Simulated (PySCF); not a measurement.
Isomers of C2H3BO. All species are isolated molecules in the gas phase. One relaxed conformer stands for each flexible species; it need not be the lowest. Strings in code marks are SMILES.

Method: PySCF with PBE-D3(BJ)/def2-TZVP. Excitations are Tamm–Dancoff values on a coarser integration grid. The basis has no diffuse functions, so Rydberg states are missing or too high.

| species | S1–T1 gap (TDA) (eV) | S1 excitation (TDA) (eV) | LUMO (eV) | S1 oscillator strength |
|---|---|---|---|---|
| `C=C1BO1` | ? | ? | -2.34 | 0.038 |
| `BOC#C` | 0.39 | 4.31 | ? | ? |
| `B1(O)C=C1` (H–O–B–C torsion 180°) | 0.69 | 5.25 | -1.30 | 0.003 |
| `O1[C@@H]2B[C@H]12` | 1.41 | 4.68 | -1.73 | 0.069 |
| `C=C=BO` | 0.44 | 2.20 | -2.62 | ? |
| `O=CB=C` | 0.77 | 3.20 | ? | ? |
| `[H]/B=C1\CO1` | ? | 1.89 | -3.15 | 0.000 |
| `B=C=CO` | 0.35 | 2.49 | -2.89 | 0.000 |

Problem. Complete the blanks.

Solution. 
- `C=C1BO1`, S1–T1 gap (TDA) (eV): 1.48
- `C=C1BO1`, S1 excitation (TDA) (eV): 4.88
- `BOC#C`, LUMO (eV): -2.40
- `BOC#C`, S1 oscillator strength: 0.000
- `C=C=BO`, S1 oscillator strength: 0.000
- `O=CB=C`, LUMO (eV): -3.22
- `O=CB=C`, S1 oscillator strength: 0.000
- `[H]/B=C1\CO1`, S1–T1 gap (TDA) (eV): 0.55
